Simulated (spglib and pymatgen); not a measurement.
## GaGePt₆ in I-42m

Space group I-42m (No. 121); a = b = 5.521 Å, c = 7.952 Å, α = β = γ = 90.00°

```json
[
 {"atom": "Ga", "site": "2a", "symmetry": "-42m", "x": "0.0000", "y": "0.0000", "z": "0.0000"},
 {"atom": "Ge", "site": "2b", "symmetry": "-42m", "x": "0.0000", "y": "0.0000", "z": "0.5000"},
 {"atom": "Pt", "site": "8i", "symmetry": "..m", "x": "0.3021", "y": "0.3021", "z": "0.2455"},
 {"atom": "Pt", "site": "4c", "symmetry": "222.", "x": "0.0000", "y": "0.5000", "z": "0.0000"}
]
```

In the conventional cell, repeated periodically, the Ge atom at (0.0000, 0.0000, 0.5000) of the first cell is replaced by Sc; no atom relaxes.

Problem. Which space group has the crystal after this change?

Solution. Tetragonal, point group -42m (order 8, from 8), Pearson symbol tP16. Geometry alone; nothing is said of energy. Sites in one of the equivalent settings:

Space group P-42m (No. 111); a = b = 5.5211 Å, c = 7.9523 Å, α = β = γ = 90.00°

| atom | site | symmetry | x | y | z |
|---|---|---|---|---|---|
| Ga | 1a | -42m | 0.0000 | 0.0000 | 0.0000 |
| Ge | 1d | -42m | 0.5000 | 0.5000 | 0.0000 |
| Pt | 4n | ..m | 0.3021 | 0.3021 | 0.2455 |
| Pt | 4n | ..m | 0.1979 | 0.1979 | 0.7455 |
| Pt | 2e | 222. | 0.0000 | 0.5000 | 0.0000 |
| Ga | 1b | -42m | 0.5000 | 0.5000 | 0.5000 |
| Sc | 1c | -42m | 0.0000 | 0.0000 | 0.5000 |
| Pt | 2f | 222. | 0.0000 | 0.5000 | 0.5000 |

Structure: Materials Project mp-1224823, relaxed with DFT. Analysis: spglib and pymatgen, 0.01 Å.
